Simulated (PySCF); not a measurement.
Gas-phase reaction: 5 GaCl2 + 2 CH3CCl3 → 5 GaCl3 + CH2Cl + C3H4 (propyne)

Energies from PySCF, thermal terms from the rigid-rotor harmonic-oscillator model, ideal gas at 1 bar. † marks an energy on the PBE0/def2-TZVP geometry and frequencies; other levels use their own. 6-31G* has spherical d functions here. Open shells (unrestricted): GaCl2 (multiplicity 2), CH2Cl (multiplicity 2); the rest are closed-shell singlets. Ga: all electrons, no relativistic terms. GaCl2, CH2Cl: computed as isolated molecules; such fragments, hydroxides, amides, oligomers or adducts are transient or little studied in the gas. Warning, point group unlike the PBE0 one: CH2Cl (HF/6-31G*).

r2SCAN/def2-TZVP† gives ΔH°(298 K) = -821 kJ.

Problem. What do ωB97X-V/def2-TZVP†, HF/6-31G*, M06-2X/def2-TZVP† give?

Solution. ωB97X-V/def2-TZVP†: -872 kJ; HF/6-31G*: -837 kJ; M06-2X/def2-TZVP†: -855 kJ. For scale, ΔH°(298 K) is -821 kJ at this level, -840 kJ at ωB97M-V/def2-TZVP†, and runs from -935 to -725 kJ over the 20 levels computed.
